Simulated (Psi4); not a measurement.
dichlorodifluoromethane (CCl$_{2}$F$_{2}$), singlet, at a GFN2-xTB geometry. Base run: HF/3-21G in Psi4.

The Psi4 input:
```
memory 2 GB

molecule {
0 1
  F    -0.07568153   -1.18441871   -1.00793111
  C    -0.02772612   -0.33888056    0.01794289
  F    -0.10865886   -1.06866927    1.12722657
  Cl   -1.40522901    0.77404077   -0.06366532
  Cl    1.51260667    0.53837542   -0.00582389
}

set basis 3-21g
set stability_analysis check
set scf_type pk

energy('scf')
print_variables()
```

The bond that is stretched is that between atoms 1 and 2. A test that says stable can miss a lower solution.

The base run was repeated with changes; each row names its change, and settings that it needs were set with it.

```json
[
 {"change": "base", "ΔE vs base (eV)": "0.00", "<S^2>": "0.000", "outcome": "converged"},
 {"change": "stability_analysis = follow; reference = uhf", "ΔE vs base (eV)": "0.00", "<S^2>": "0.000", "outcome": "converged"},
 {"change": "bond × 1.25", "ΔE vs base (eV)": "1.36", "<S^2>": "0.000", "outcome": "converged"},
 {"change": "stability_analysis = follow; reference = uhf; bond × 1.25", "ΔE vs base (eV)": "1.36", "<S^2>": "0.000", "outcome": "converged"},
 {"change": "bond × 1.5", "ΔE vs base (eV)": "3.57", "<S^2>": "0.000", "outcome": "converged"},
 {"change": "stability_analysis = follow; reference = uhf; bond × 1.5", "ΔE vs base (eV)": "2.53", "<S^2>": "0.715", "outcome": "converged"},
 {"change": "bond × 1.8", "ΔE vs base (eV)": "5.89", "<S^2>": "0.000", "outcome": "converged"},
 {"change": "stability_analysis = follow; reference = uhf; bond × 1.8", "ΔE vs base (eV)": "2.77", "<S^2>": "0.945", "outcome": "converged"},
 {"change": "bond × 2.2", "ΔE vs base (eV)": "8.09", "<S^2>": "0.000", "outcome": "converged"},
 {"change": "stability_analysis = follow; reference = uhf; bond × 2.2", "ΔE vs base (eV)": "-", "<S^2>": "-", "outcome": "not converged"},
 {"change": "bond × 3.0", "ΔE vs base (eV)": "10.09", "<S^2>": "0.000", "outcome": "converged"},
 {"change": "stability_analysis = follow; reference = uhf; bond × 3.0", "ΔE vs base (eV)": "-", "<S^2>": "-", "outcome": "not converged"}
]
```

Psi4 reported an instability in these rows: stability_analysis = follow; reference = uhf; bond × 1.5; stability_analysis = follow; reference = uhf; bond × 1.8; stability_analysis = follow; reference = uhf; bond × 2.2; stability_analysis = follow; reference = uhf; bond × 3.0 (restricted rows aren't judged here).

Where a bond breaks into two radicals, a solution with restricted orbitals usually stops being the lowest and lies too high; an unrestricted one lies lower at the price of spin contamination, which <S^2> shows.
